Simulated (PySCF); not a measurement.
Gas-phase reaction: 2 SiH2(NH2)2 → 2 H3SiNH2 + N2H2

Energies from PySCF, thermal terms from the rigid-rotor harmonic-oscillator model, ideal gas at 1 bar. † marks an energy on the PBE0/def2-TZVP geometry and frequencies; other levels use their own. All species are closed-shell singlets. B3LYP is the form with VWN-RPA correlation. No R ln 2 is added for the mirror-image form of SiH2(NH2)2. SiH2(NH2)2, H3SiNH2: computed as isolated molecules; such fragments, hydroxides, amides, oligomers or adducts are transient or little studied in the gas. The harmonic model lacks anharmonicity and excited electronic states, which grow with temperature; levels with a mode under 35 cm⁻¹ are left out. Internal rotation in SiH2(NH2)2, H3SiNH2 is treated as a harmonic vibration of one conformer, which makes the entropy rough.

ΔH° and ΔS° at 298 K: B3LYP/def2-TZVP† 378 kJ, 167 J/K; PBE/def2-SVP 350 kJ, 166 J/K; PBE0/def2-TZVP 400 kJ, 167 J/K; r2SCAN/def2-TZVP† 409 kJ, 167 J/K; ωB97M-V/def2-TZVP† 402 kJ, 167 J/K.

Problem. With the heat capacities included, give log10 K (1 bar) at 500, 1200, 1400, 1800, 2500 K from B3LYP/def2-TZVP†, PBE/def2-SVP, PBE0/def2-TZVP, r2SCAN/def2-TZVP†, ωB97M-V/def2-TZVP†.

Solution. 
```json
[
 {"T (K)": "500", "B3LYP/def2-TZVP†": "-30.9", "PBE/def2-SVP": "-28.0", "PBE0/def2-TZVP": "-33.2", "r2SCAN/def2-TZVP†": "-34.1", "ωB97M-V/def2-TZVP†": "-33.4"},
 {"T (K)": "1200", "B3LYP/def2-TZVP†": "-8.3", "PBE/def2-SVP": "-7.2", "PBE0/def2-TZVP": "-9.3", "r2SCAN/def2-TZVP†": "-9.6", "ωB97M-V/def2-TZVP†": "-9.3"},
 {"T (K)": "1400", "B3LYP/def2-TZVP†": "-6.0", "PBE/def2-SVP": "-5.1", "PBE0/def2-TZVP": "-6.9", "r2SCAN/def2-TZVP†": "-7.2", "ωB97M-V/def2-TZVP†": "-6.9"},
 {"T (K)": "1800", "B3LYP/def2-TZVP†": "-3.1", "PBE/def2-SVP": "-2.3", "PBE0/def2-TZVP": "-3.7", "r2SCAN/def2-TZVP†": "-4.0", "ωB97M-V/def2-TZVP†": "-3.8"},
 {"T (K)": "2500", "B3LYP/def2-TZVP†": "-0.2", "PBE/def2-SVP": "0.3", "PBE0/def2-TZVP": "-0.7", "r2SCAN/def2-TZVP†": "-0.8", "ωB97M-V/def2-TZVP†": "-0.7"}
]
```
